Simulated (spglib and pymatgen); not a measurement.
# TiAu₂: a form to analyse

```cif
data_Au4Ti2
_chemical_formula_sum 'Ti2 Au4'
_space_group_name_H-M_alt 'I4/mmm'
_space_group_IT_number 139
_space_group_name_Hall '-I 4 2'
_cell_length_a 3.43727
_cell_length_b 3.43727
_cell_length_c 8.57882
_cell_angle_alpha 90.000
_cell_angle_beta 90.000
_cell_angle_gamma 90.000
loop_
_atom_site_label
_atom_site_type_symbol
_atom_site_symmetry_multiplicity
_atom_site_Wyckoff_symbol
_atom_site_fract_x
_atom_site_fract_y
_atom_site_fract_z
_atom_site_occupancy
Ti1 Ti 2 a 0.00000 0.00000 0.00000 1
Au1 Au 4 e 0.00000 0.00000 0.33562 1
```

Compute the powder pattern for neutron radiation (λ = 1.5401 Å).

Simulated powder pattern, neutron, λ = 1.5401 Å (kinematic, ideal powder, no thermal factors, coherent scattering alone; the 30 strongest lines at most, above 1 %, up to 2θ = 90°):

| 2θ (°) | d (Å) | I/Imax (%) | hkl |
|---|---|---|---|
| 20.68 | 4.289 | 40 | (002) |
| 27.93 | 3.191 | 100 | (101) |
| 36.94 | 2.431 | 33 | (110) |
| 41.01 | 2.198 | 54 | (103) |
| 42.08 | 2.145 | 13 | (004) |
| 42.71 | 2.115 | 41 | (112) |
| 53.24 | 1.719 | 17 | (200) |
| 57.22 | 1.608 | 31 | (114) |
| 57.72 | 1.595 | 25 | (202) |
| 60.21 | 1.535 | 21 | (105) |
| 61.18 | 1.513 | 51 | (211) |
| 65.17 | 1.430 | 6.3 | (006) |
| 69.32 | 1.354 | 47 | (213) |
| 70.08 | 1.341 | 23 | (204) |
| 77.34 | 1.232 | 20 | (116) |
| 78.64 | 1.215 | 10 | (220) |
| 82.39 | 1.169 | 16 | (222) |
| 83.68 | 1.154 | 21 | (107) |
| 84.53 | 1.145 | 27 | (215) |
| 85.38 | 1.136 | 17 | (301) |
| 88.95 | 1.099 | 18 | (206) |

Structure: Materials Project mp-1018123, relaxed with DFT. (spglib and pymatgen; tolerance 0.01 Å.)
